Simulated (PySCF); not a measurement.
Gas-phase reaction: 2 SiCl4 + Si2H6 → 2 SiH2Cl2 + 2 SiHCl2

Energies from PySCF, thermal terms from the rigid-rotor harmonic-oscillator model, ideal gas at 1 bar. † marks an energy on the PBE0/def2-TZVP geometry and frequencies; other levels use their own. MP2 freezes the core. 6-31G* has spherical d functions here. Open shells (unrestricted): SiHCl2 (multiplicity 2); the rest are closed-shell singlets. B3LYP is the form with VWN-RPA correlation. SiHCl2: computed as isolated molecules; such fragments, hydroxides, amides, oligomers or adducts are transient or little studied in the gas. MP2 isn't extrapolated to the basis-set limit; its ΔH°(298 K) is 329.1 kJ in def2-SVP and 325.5 kJ in def2-TZVPP. The harmonic model lacks anharmonicity and excited electronic states, which grow with temperature; levels with a mode under 35 cm⁻¹ are left out. Internal rotation in Si2H6 is treated as a harmonic vibration of one conformer, which makes the entropy rough.

```
level               ΔE electronic, kJ  ΔH°(298 K), kJ  ΔS°(298 K), J/K  ΔG°(1000 K), kJ
------------------  -----------------  --------------  ---------------  ---------------
B3LYP/6-31G*                      274             272              231               50
BLYP/def2-TZVP†                   256             253              229               34
HF/6-31G*                         201             200              235              -25
HF/def2-TZVP†                     208             205              229              -14
M06-2X/def2-TZVP†                 294             291              229               71
MP2/def2-SVP†                     332             329              229              109
PBE0/def2-SVP†                    318             315              229               96
r2SCAN/def2-TZVP†                 297             294              229               74
LDA/def2-TZVP†                    352             349              229              130
ωB97M-V/def2-TZVP†                332             329              229              109
ωB97X-V/def2-TZVP†                331             328              229              109
```
ΔH° is lowest at HF/6-31G* and highest at LDA/def2-TZVP†. No reference value is set beside these.
